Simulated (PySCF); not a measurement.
Gas-phase reaction: SiH₂Br₂ + 2 H → Br₂ + SiH₄

Computed with PySCF and rigid-rotor harmonic-oscillator thermochemistry at 1 bar. 'Table' is the NASA 1993 thermochemical table (part measured, part estimated). 6-31G* has spherical d functions here. Open shells (unrestricted): H (multiplicity 2); the rest are closed-shell singlets. Br: all electrons, no relativistic terms. The table's entry may be an old estimate for SiH₂Br₂ (not checked at source).

PBE/def2-SVP gives ΔH°(298 K) = -178.3 kJ.

Problem. What does HF/6-31G* give, and where does the table lie?

Solution. HF/6-31G*: -77.0 kJ. Table: -180.4 kJ.
